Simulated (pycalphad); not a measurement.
All values are pycalphad results on the COST 507 light-alloy database (1999) (1 atm), not direct measurements. These are 1990s assessments: newer ones move some temperatures and phases. Kinetics are ignored, which matters at the lower temperatures.

Task: How does the equilibrium phase assembly of Zn-10.8Al (at.%) change on cooling from 850 K to 300 K?

Result: 
| T (K) | phases above | phases below |
|---|---|---|
| 656.4 | LIQUID | HCP_ZN + LIQUID |
| 654.0 | HCP_ZN + LIQUID | FCC_A1 + HCP_ZN |
Changes were sought between steps of 10 K, so a narrower field can be missed.

FCC_A1 is fcc; HCP_ZN is hcp (Zn).
